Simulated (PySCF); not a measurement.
Computed shifts of a molecule C₂H₅BFNO, PySCF with HF/pcSseg-1, GIAO, gas phase, equivalent atoms averaged, in ppm (number of nuclei): ¹⁵N: 60.1 (1). ¹³C: 78.3 (1), 71.2 (1). ¹⁹F: -215.9 (1). ¹H: 4.87 (1), 4.76 (1), 4.67 (1), 3.27 (2). References: ¹⁵N against NH3 (σ = 267.3 ppm); ¹¹B against BF3 (σ = 102.7 ppm); ¹⁷O against H2O (σ = 333.0 ppm); ¹³C against TMS (σ = 192.6 ppm); ¹⁹F against CFCl3 (σ = 238.5 ppm); ¹H against TMS (σ = 31.99 ppm), references at their B3LYP-D3(BJ)/def2-TZVP geometries, non-relativistic. Geometry: B3LYP-D3(BJ)/def2-SVP. Other conformers were not sampled.

Question: Pick the molecule that these values belong to.
A) NB1OC[C@@H]1F
B) NB(O)/C=C/F
C) C/N=C/B(O)F
D) C=COB(N)F

Answer: A, NB1OC[C@@H]1F
